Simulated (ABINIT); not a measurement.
Converging shifted k-point meshes: AlB2 (P6mm, 3 atoms in the cell)

```
AlB2
1.0
    1.50049    -2.59892     0.00000
    1.50049     2.59892     0.00000
    0.00000     0.00000     3.25022
Al B
1 2
Direct
  0.00000   0.00000   0.01538
  0.33333   0.66667   0.50000
  0.66667   0.33333   0.50000
```

Computed with PBEsol, PAW (JTH v2.0 PBE PAW, files made for PBE) (plane waves; ABINIT).

Base settings: pseudos = [Al.GGA_PBE-JTH.xml, B.GGA_PBE-JTH.xml]; ecut = 571 eV; pawecutdg = 1143 eV; ixc = -116133; occopt = 7; tsmear = 0.1 eV; ngkpt = 8 8 6; nshiftk = 1; shiftk = 0 0 0; potentials = JTH v2.0 PBE PAW.

In this ladder: shiftk = 0.5 0.5 0.5.

Only quantities that move along the ladder and can be compared are tabulated.

These are the values that this program gave, and no reference: the one-centre exchange-correlation terms come from a truncated expansion.

The count of work is k-points × plane waves × bands × iterations; it is no time. 

The starting cell has typed, rounded lattice constants, without a prior relaxation at this level. Its lattice was rescaled by up to half a per cent. One atom was moved a little off its site on purpose. The potentials were made for another functional than the one used.

```tsv
ngkpt	free energy less the last step's (meV/atom)	pressure (GPa)	largest difference of a force vector from the last step's (eV/Å)	count of work / last
2 2 2	-146.41	-3.89	0.009	0.0025
3 3 2	-212.56	-1.01	0.016	0.0050
3 3 3	-13.54	-0.40	0.019	0.0100
4 4 3	-47.02	1.07	0.001	0.014
5 5 4	-7.07	1.03	0.006	0.020
6 6 5	7.19	0.47	0.004	0.041
7 7 5	5.48	1.25	0.004	0.067
7 7 6	3.73	1.10	0.010	0.055
8 8 7	1.85	1.05	0.008	0.091
9 9 7	-0.56	0.96	0.005	0.11
10 10 8	-0.89	0.86	0.005	0.15
12 12 10	-1.03	0.64	0.002	0.24
15 15 12	0.08	0.64	0.000	0.48
18 18 15	0.29	0.66	0.000	0.82
20 20 16	0.00	0.71	0.000	1.0
```

Coarsest ngkpt that holds the pressure within 1 GPa of the last step, with all finer ones: 4 4 3, at 0.014 of the last step's count of work; the step before is off by 1.1 GPa.

Coarsest ngkpt that holds the free energy within 2 meV/atom of the last step, with all finer ones: 8 8 7, at 0.091 of the last step's count of work; the step before is off by 3.7 meV/atom.

Two neighbours can agree and both be off: 4 4 3 and 5 5 4 differ by 0.04 GPa in the pressure, yet lie about 0.32 GPa from the last step.
